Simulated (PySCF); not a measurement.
Computed Raman spectrum (relative Raman activity) of a molecule C2H5NO2Si. Geometry optimised at B3LYP-D3(BJ)/def2-SVP. Other conformers were not sampled. Calculation: B3LYP-D3(BJ)/def2-SVP (PySCF 2.14.0). Frequencies are harmonic and unscaled.

Lines under 2 % of the strongest are left out, and lines within 2 cm⁻¹ are merged.

ν (cm⁻¹): 612 (vw), 723 (w), 778 (w), 938 (w), 991 (w), 1474 (w), 1478 (w), 1481 (vw), 1535 (m), 2229 (m), 2238 (vs), 2987 (s), 3053 (m), 3111 (s) (against the strongest line: vs over 80 %, s over 45 %, m over 15 %, w over 4 %, vw less)

Problem. Which molecule gave these data?
A. N[SiH]1OC=CO1
B. O=C/N=C/O[SiH3]
C. CO[SiH2]N=C=O
D. O[Si@@H]1COC=N1

Solution. C, CO[SiH2]N=C=O
